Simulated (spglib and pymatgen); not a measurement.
A powder of Nd$_{2}$Al$_{2}$Fe$_{15}$ is trigonal.

Simulated powder pattern, Mo Kα, λ = 0.71073 Å (kinematic, ideal powder, no thermal factors, no anomalous dispersion; the 18 strongest lines at most, above 1 %, up to 2θ = 45°):

```tsv
2θ (°)	I/Imax (%)
11.49	14
13.65	36
14.95	14
16.56	29
17.07	25
19.14	54
19.25	100
19.55	36
19.59	16
21.52	23
27.22	10
27.28	18
27.50	22
27.53	11
30.55	16
33.48	16
34.03	15
39.07	13
```

### Question
What lattice and cell parameters give these lines?

### Answer
Centring R, a = b = 8.548 Å, c = 12.556 Å, α = β = 90.00°, γ = 120.00°. Lines: 11.49° (0 2 -2 1), 13.65° (1 1 -2 3), 14.95° (2 1 -3 1), 16.56° (3 0 -3 0), 17.07° (0 2 -2 4), 19.14° (2 2 -4 0), 19.25° (3 0 -3 3)+(0 3 -3 3), 19.55° (0006), 19.59° (2 1 -3 4), 21.52° (2 2 -4 3), 27.22° (2 1 -3 7), 27.28° (1 4 -5 3)+(4 1 -5 3), 27.50° (2 2 -4 6), 27.53° (3 2 -5 4), 30.55° (3 3 -6 3), 33.48° (6 0 -6 0), 34.03° (3 0 -3 9)+(0 3 -3 9), 39.07° (6 0 -6 6)+(0 6 -6 6). The structure behind the pattern has space group R-3m, hexagonal axes (No. 166); the lines alone need not fix it.

Coordinates from mp-1179971 of the Materials Project (computed, not measured). (spglib and pymatgen; tolerance 0.01 Å.)
